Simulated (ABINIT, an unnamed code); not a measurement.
## TiO2 (Anatase): Bethe-Salpeter spectra with ABINIT

Aim: the absorption spectrum of TiO2 (Anatase) with electron-hole interaction, and what each part of the kernel does.

Program: ABINIT 10.8.3. Level of theory: PBE and many-body steps on it, plane waves. Results are calculated unless marked as measured.

Report form: the programs' logs are mostly left out.

### 1. The starting structure

It takes space group I4_1/amd (No. 141, tetragonal). Conventional cell: a = 3.784 Å, b = 3.784 Å, c = 9.515 Å, α = 90.00°, β = 90.00°, γ = 90.00°. Nearest to Ti lie 6 O at 1.93 to 1.98 Å. O has 3 Ti at 1.93 to 1.98 Å nearest. Farther neighbours and most contacts between anions are not listed.

The cell and positions come from the Crystallography Open Database and are kept as given unless a step says otherwise.

### 2. Empty states on the mesh, 4×4×4 mesh, 93 bands

This step: ABINIT 10.8.3; DFT, PBE, plane waves, norm-conserving pseudopotentials.

The sums over transitions need many empty states on a uniform mesh; this step solves for them.

Input file run.abi:

```
acell 3*1.0 Angstrom
rprim 
  -1.892100000000 1.892100000000 4.757300000000
  1.892100000000 -1.892100000000 4.757300000000
  1.892100000000 1.892100000000 -4.757300000000
ntypat 2
znucl 22 8
natom 6
typat 1 1 2 2 2 2
xred 
  0.000000000000 0.000000000000 0.000000000000
  0.750000000000 0.250000000000 0.500000000000
  0.208100000000 0.208100000000 0.000000000000
  0.958100000000 0.458100000000 0.500000000000
  0.541900000000 0.041900000000 0.500000000000
  0.791900000000 0.791900000000 0.000000000000
pp_dirpath "pseudos"
pseudos "Ti.upf, O.upf"
ecut 38
ngkpt 4 4 4
nshiftk 1
shiftk 0 0 0
kptopt 1
chksymbreak 0
iscf -2
irdden 1
istwfk *1
nband 93
nbdbuf 8
tolwfr 1e-09
nstep 60
prtvol 0
indata_prefix "in"
outdata_prefix "out"
tmpdata_prefix "tmp"
```

Run with:

```
OMP_NUM_THREADS=1 mpirun -n 4 abinit run.abi > log
```

It took 77 s on 4 MPI ranks of Arm Neoverse V2, shared host; peak memory 0.42 GiB; 5.1 min of CPU time.

Numbers from this step:

```
gap                                                           : 2.189 eV
k of the valence top                                          : 0.5, 0.5, 0
k of the conduction bottom                                    : 0, 0, 0
least direct gap                                              : 2.492 eV
k points computed                                             : 13
lowest point of the top converged band, above the valence top : 45.80 eV
```

On this mesh the gap is 2.189 eV.

The density comes from a self-consistent run that is not shown.

### 3. Screening, 4×4×4 mesh, 85 bands, screening to 119.7 eV

The RPA dielectric matrix is built and inverted for each q.

This step: RPA screening on PBE, plane waves, norm-conserving pseudopotentials.

run.abi, as its differences from that of step 2:

```diff
@@ -24,10 +24,11 @@
 chksymbreak 0
-iscf -2
-irdden 1
 istwfk *1
-nband 93
-nbdbuf 8
-tolwfr 1e-09
-nstep 60
-prtvol 0
+occopt 1
+irdwfk 1
+optdriver 3
+nband 85
+ecuteps 4.4
+inclvkb 2
+awtr 1
+symchi 1
 indata_prefix "in"
```

The job ended after 16 min (4 MPI ranks; peak memory 13 GiB).

This step gave:

| Quantity | Value |
| --- | --- |
| ε∞ with local fields, on this mesh, along the program's q direction | 6.676 |
| the same without local fields | 7.024 |
| plasma frequency | 31.17 eV |
| plane waves in the screening matrix | 205 |

Local fields lower ε∞ by 5 %.

### 4. Self-energy, 4×4×4 mesh, 85 bands, screening to 119.7 eV

The self-energy is evaluated for the states that the input lists, and the levels follow from it, in one-shot runs by the linearised quasiparticle equation.

This step: G0W0 on PBE, plane waves, norm-conserving pseudopotentials.

run.abi, as its differences from that of step 3:

```diff
@@ -27,8 +27,19 @@
 irdwfk 1
-optdriver 3
+optdriver 4
 nband 85
+gwcalctyp 0
+ecutsigx 38
+symsigma 1
+nkptgw 3
+kptgw 
+  0.5000000000 0.5000000000 0.0000000000
+  0.0000000000 0.0000000000 0.0000000000
+  -0.2500000000 -0.2500000000 0.2500000000
+bdgw 
+  23 26
+  23 26
+  23 26
 ecuteps 4.4
-inclvkb 2
-awtr 1
-symchi 1
+irdscr 1
+ppmodel 1
 indata_prefix "in"
```

Wall time 38 s (4 MPI ranks); peak memory 7.5 GiB; 2.5 min of CPU time.

This step gave:

```yaml
g0w0_gap_on_the_points_computed: 3.748 eV
starting_gap_on_the_mesh: 2.189 eV
k_of_the_valence_top: 0.5, 0.5, 0
k_of_the_conduction_bottom: 0, 0, 0
least_direct_g0w0_gap_on_the_computed_points: 4.083 eV
```

The gap on the mesh goes from 2.19 eV to 3.75 eV, a correction of +1.56 eV.

The gap opens by 1.559 eV; the next steps shift the empty bands rigidly by 1.559 eV.

### 5. Excitons

Light makes an electron and a hole together. The Bethe-Salpeter equation adds their screened attraction and their exchange, in a window of bands around the gap.

This step: Bethe-Salpeter equation on PBE with a scissors shift, plane waves, norm-conserving pseudopotentials.

run.abi, as its differences from that of step 4:

```diff
@@ -27,19 +27,17 @@
 irdwfk 1
-optdriver 4
-nband 85
-gwcalctyp 0
-ecutsigx 38
-symsigma 1
-nkptgw 3
-kptgw 
-  0.5000000000 0.5000000000 0.0000000000
-  0.0000000000 0.0000000000 0.0000000000
-  -0.2500000000 -0.2500000000 0.2500000000
-bdgw 
-  23 26
-  23 26
-  23 26
-ecuteps 4.4
+optdriver 99
+bs_calctype 1
+mbpt_sciss 1.559 eV
+bs_loband 19
+nband 30
+bs_exchange_term 1
+bs_coulomb_term 11
+bs_coupling 0
+bs_algorithm 1
+bs_freq_mesh 0 10 0.1 eV
+zcut 0.15 eV
+ecuteps 4
+ecutwfn 19
+inclvkb 2
 irdscr 1
-ppmodel 1
 indata_prefix "in"
```

Wall time 31 min (4 MPI ranks); peak memory 2.8 GiB.

This step gave:

* direct gap of the transition levels: 4.051 eV
* transitions in the window: 2304
* first strong exciton (over a fiftieth of the strongest listed): 3.624 eV
* lowest state: 3.624 eV
* binding of the lowest state below the direct gap: 0.4271 eV
* Coulomb term of one mesh cell: 0.3749 eV

The binding is 1.1 times the screened Coulomb term of one mesh cell (0.37 eV), so it is not shown settled.

The lowest state lies at 3.624 eV, 0.427 eV under the direct gap.

Lines within 3 meV are set at the lowest of them, and the highest group, which the list may cut short, is left out. Exciton lines, with heights relative to the strongest:

```tsv
position (eV)	lines merged	oscillator strength, relative
3.624	2	100
3.665	2	0.0
3.849	2	0.7
3.860	2	0.0
3.869	2	12
4.097	1	0.0
4.112	2	0.0
4.206	2	0.0
```

Mean over the three Cartesian directions of q; broadening 0.15 eV; transition window only. Limits: finite bands, cutoff and mesh; exciton not shown settled in the k mesh. ε₂ against photon energy; read off at these points:

```tsv
photon energy (eV)	BSE	no electron-hole interaction	Kohn-Sham, no shift
0.00	0	0	0
0.30	0.0097	0.00683	0.0203
0.50	0.0164	0.0115	0.0347
0.80	0.0272	0.0190	0.0597
1.10	0.0397	0.0273	0.0920
1.40	0.0547	0.0368	0.139
1.60	0.0669	0.0443	0.187
1.90	0.0903	0.0576	0.318
2.20	0.124	0.0748	0.729
2.40	0.156	0.0896	1.89
2.70	0.232	0.120	2.53
3.00	0.397	0.167	1.85
3.20	0.669	0.216	3.29
3.50	2.66	0.362	7.13
3.60	4.22	0.457	7.22
3.80	2.60	0.872	7.84
4.10	1.92	3.07	8.61
4.30	3.69	2.18	9.57
4.60	7.63	2.01	5.57
4.80	9.55	3.85	5.06
4.90	8.68	5.10	4.96
5.10	6.98	7.29	5.44
5.40	8.30	7.83	4.39
5.70	5.77	8.94	3.40
5.90	4.59	9.21	2.52
6.20	4.92	5.23	1.19
6.50	3.77	4.99	0.720
6.80	2.77	5.19	0.404
7.00	2.00	4.27	0.300
7.30	1.05	3.22	0.169
7.60	0.619	1.78	0.118
7.80	0.456	1.09	0.101
8.10	0.358	0.667	0.0799
8.40	0.210	0.385	0.0636
8.60	0.197	0.277	0.0561
8.90	0.345	0.162	0.0471
9.20	0.160	0.117	0.0402
9.50	0.0823	0.0958	0.0348
9.70	0.0655	0.0795	0.0317
10.00	0.0517	0.0642	0.0278
```

### 6. Triplet (no exchange term)

run.abi, as its differences from that of step 5:

```diff
@@ -32,3 +32,3 @@
 nband 30
-bs_exchange_term 1
+bs_exchange_term 0
 bs_coulomb_term 11
@@ -36,3 +36,3 @@
 bs_algorithm 1
-bs_freq_mesh 0 10 0.1 eV
+bs_freq_mesh 0 8 0.05 eV
 zcut 0.15 eV
```

Wall time 31 min (4 MPI ranks); peak memory 2.8 GiB.

The lowest triplet lies at 3.618 eV; without spin-orbit coupling triplets are dark, so no spectrum is read.

### 7. Beyond Tamm-Dancoff

run.abi, as its differences from that of step 6:

```diff
@@ -30,7 +30,7 @@
 mbpt_sciss 1.559 eV
-bs_loband 19
-nband 30
-bs_exchange_term 0
+bs_loband 21
+nband 28
+bs_exchange_term 1
 bs_coulomb_term 11
-bs_coupling 0
+bs_coupling 1
 bs_algorithm 1
```

Elapsed: 12 min, on 4 MPI ranks; peak memory 2.1 GiB; 49 min of CPU time.

This step gave:

| Quantity | Value |
| --- | --- |
| direct gap of the transition levels | 4.051 eV |
| transitions in the window | 1024 |
| lowest state | 3.63 eV |
| binding of the lowest state below the direct gap | 0.4211 eV |
| Coulomb term of one mesh cell | 0.3749 eV |

The binding is 1.1 times the screened Coulomb term of one mesh cell (0.37 eV), so it is not shown settled.

The lowest state lies at 3.630 eV, 0.421 eV under the direct gap.

The ε₂ has structure finer than the step of the table below, so its rows give means over 0.25 eV, whole bins alone (the curve runs from 0 to 7.95 eV). Peaks (eV: height): BSE 3.650: 4.01, 4.800: 8.42; no electron-hole interaction 4.150: 3.13, 5.800: 8.08; Kohn-Sham, no shift 2.600: 3.12, 4.250: 8.06.

Mean over the three Cartesian directions of q; broadening 0.15 eV; transition window only. Limits: finite bands, cutoff and mesh; exciton not shown settled in the k mesh. ε₂ against photon energy; means over each step:

```tsv
photon energy (eV)	BSE	no electron-hole interaction	Kohn-Sham, no shift
0.25	0.00649	0.00469	0.0146
0.50	0.0133	0.00951	0.0302
0.75	0.0205	0.0146	0.0483
1.00	0.0287	0.0203	0.0706
1.25	0.0382	0.0266	0.101
1.50	0.0497	0.0339	0.145
1.75	0.0641	0.0425	0.221
2.00	0.0833	0.0532	0.385
2.25	0.110	0.0669	0.944
2.50	0.150	0.0849	2.60
2.75	0.218	0.110	2.17
3.00	0.356	0.148	1.86
3.25	0.755	0.213	3.86
3.50	2.52	0.344	6.64
3.75	2.98	0.739	7.24
4.00	1.74	2.23	7.28
4.25	2.79	2.51	7.70
4.50	5.74	1.73	4.92
4.75	7.99	3.20	2.79
5.00	6.86	6.18	2.08
5.25	6.56	7.16	1.72
5.50	5.92	7.24	0.971
5.75	3.20	7.80	0.537
6.00	2.19	5.73	0.368
6.25	1.63	3.07	0.195
6.50	1.30	2.22	0.133
6.75	0.686	1.81	0.101
7.00	0.435	1.17	0.0800
7.25	0.292	0.584	0.0654
7.50	0.161	0.424	0.0546
7.75	0.114	0.224	0.0463
```

### 8. The runs together

Times are wall times on 4 MPI ranks of Arm Neoverse V2, shared host, good to a factor of about two.

```tsv
run	mesh	transitions	broadening (eV)	direct gap (eV)	lowest state (eV)	binding (eV)	mesh cell's term (eV)	tallest peak (eV)	height	time
excitons	4×4×4	2304	0.15	4.051	3.624	0.427	0.375	4.80	9.55	31 min
triplet (no exchange term)	4×4×4	2304	0.15	4.051	3.618	0.433	0.375	-	-	31 min
beyond Tamm-Dancoff	4×4×4	1024	0.15	4.051	3.630	0.421	0.375	4.80	8.42	12 min
```

### 9. What came out

```yaml
excitons: lowest state 3.624 eV (not settled in the k mesh)
triplet_no_exchange_term: lowest state 3.618 eV (not settled in the k mesh)
beyond_tamm_dancoff: lowest state 3.630 eV (not settled in the k mesh)
```

What this shows: On the 4×4×4 mesh the lowest exciton lies at 3.624 eV, 0.427 eV below the direct gap; one cell of the mesh carries a screened Coulomb term of 0.37 eV by a cubic estimate, rough for this lattice, so this binding is not shown settled. Triplet (no exchange term), against «excitons (4×4×4)»: the lowest state moves by −0.006 eV (keys changed: bs_exchange_term and bs_freq_mesh). Triplets are dark. Beyond Tamm-Dancoff, against «excitons (4×4×4)»: the lowest state stays within 0.01 eV (keys changed: bs_loband, nband, bs_coupling and bs_freq_mesh). For «beyond Tamm-Dancoff» the program prints the energy to 0.01 eV alone, so further digits and smaller shifts mean nothing. A rigid shift treats all transitions alike. In the G0W0 table the openings from the upper filled bands to the empty bands at the same k run from +1.59 to +1.84 eV (median +1.77), where the shift is +1.56 eV, so peaks stand off by such differences. Lines within a few meV of each other can be one level split by numerical noise, or distinct levels. Screening is static and electronic alone, and only transitions inside the band window count.

[Paths, hosts, dates, memory and timing lines, banners, echoed tables and standing remarks are left out of the program output.]

[Logs are printed without paths, hosts, clocks, repeated set-up lines and the standing remarks that a program may print on its own settings, such as how far it seeks lower states.]

[Runs of the session that timed out or met a known fault of the program may be left out.]

[Hosts, paths, dates, database ids (printed as entryN), source tags and the programs' standing remarks are cut or masked in the printed files.]

[G0W0 gaps are taken among the corrected bands and points alone; a level outside them can change the order at an edge.]

[Where the unnamed code stands beside ABINIT at settings called matched, ABINIT's density can come from a denser mesh and the files from another edition; pairs whose starting gaps differed by over 0.03 eV were left out, so agreement reads better than it is.]
